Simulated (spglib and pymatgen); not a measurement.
Space group R-3m, hexagonal axes (No. 166); a = 8.5975 Å, b = 8.5975 Å, c = 12.5225 Å, α = 90.00°, β = 90.00°, γ = 120.00°

| atom | site | symmetry | x | y | z |
|---|---|---|---|---|---|
| Pr | 6c | 3m | 0.0000 | 0.0000 | 0.3410 |
| Fe | 18h | .m | 0.5017 | 0.0034 | 0.1572 |
| Fe | 6c | 3m | 0.0000 | 0.0000 | 0.0961 |
| Fe | 9d | .2/m | 0.5000 | 0.5000 | 0.5000 |
| Fe | 18f | .2 | 0.0000 | 0.2885 | 0.0000 |

Compute the powder pattern for neutron radiation (λ = 1.5401 Å).

Simulated powder pattern, neutron, λ = 1.5401 Å (kinematic, ideal powder, no thermal factors, coherent scattering alone; the 30 strongest lines at most, above 1 %, up to 2θ = 90°):

| 2θ (°) | I/Imax (%) | hkl |
|---|---|---|
| 13.82 | 20 | (1 0 -1 1) |
| 20.64 | 15 | (1 1 -2 0) |
| 36.15 | 15 | (3 0 -3 0) |
| 37.49 | 15 | (0 2 -2 4) |
| 41.99 | 48 | (2 2 -4 0) |
| 42.32 | 69 | (3 0 -3 3)+(0 3 -3 3) |
| 43.30 | 32 | (0006) |
| 43.50 | 15 | (2 0 -2 5) |
| 44.41 | 9.1 | (1 3 -4 1) |
| 47.53 | 100 | (2 2 -4 3) |
| 48.43 | 34 | (1 1 -2 6) |
| 49.45 | 13 | (4 0 -4 1) |
| 51.14 | 10 | (0 4 -4 2) |
| 61.80 | 10 | (3 2 -5 4) |
| 61.90 | 16 | (2 2 -4 6) |
| 66.14 | 6.9 | (2 3 -5 5) |
| 69.25 | 16 | (3 3 -6 3) |
| 73.74 | 7.5 | (2 4 -6 4) |
| 73.83 | 21 | (1 4 -5 6)+(4 1 -5 6) |
| 76.71 | 38 | (6 0 -6 0) |
| 77.12 | 8.1 | (3 2 -5 7) |
| 77.54 | 7.4 | (5 1 -6 4) |
| 77.76 | 9.5 | (4 2 -6 5) |
| 78.41 | 11 | (4 3 -7 1) |
| 78.76 | 37 | (3 0 -3 9)+(0 3 -3 9) |
| 79.73 | 9.8 | (3 4 -7 2) |
| 80.00 | 10 | (0 4 -4 8) |
| 80.69 | 19 | (6 0 -6 3)+(0 6 -6 3) |
| 81.50 | 7.8 | (1 5 -6 5) |
| 82.49 | 27 | (2 2 -4 9) |

The structure is the DFT-relaxed one (GGA, GGA+U or r2SCAN) of Materials Project entry mp-880. Worked out with spglib and pymatgen to 0.01 Å.
